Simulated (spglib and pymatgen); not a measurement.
**MoPRh: a form to analyse**

```
MoPRh
1.0
    5.94788     0.00000     0.00000
    0.00000     3.92297     0.00000
    0.00000     0.00000     6.98016
Mo P Rh
4 4 4
Cartesian
  0.19711   0.98074   5.83828
  5.75077   2.94223   1.14188
  2.77683   2.94223   2.34820
  3.17105   0.98074   4.63196
  4.45020   0.98074   2.69015
  1.49768   2.94223   4.29001
  4.47162   2.94223   6.18023
  1.47626   0.98074   0.79993
  0.81290   0.98074   2.98018
  5.13498   2.94223   3.99998
  2.16104   2.94223   6.47026
  3.78684   0.98074   0.50990
```

Give the reciprocal lattice vectors (with 2π) and the volume of the Brillouin zone.

rows in 1/Å:
```
1.0564  0.0000  0.0000
0.0000  1.6016  0.0000
0.0000  0.0000  0.9001
```

Zone volume 1.523 Å⁻³.

Reduce the Γ-centred 8×12×8 Monkhorst–Pack mesh by symmetry and time reversal: how many points are left?

175 of 768.

The structure is the DFT-relaxed one (GGA, GGA+U or r2SCAN) of Materials Project entry mp-1103150. Worked out with spglib and pymatgen to 0.01 Å.
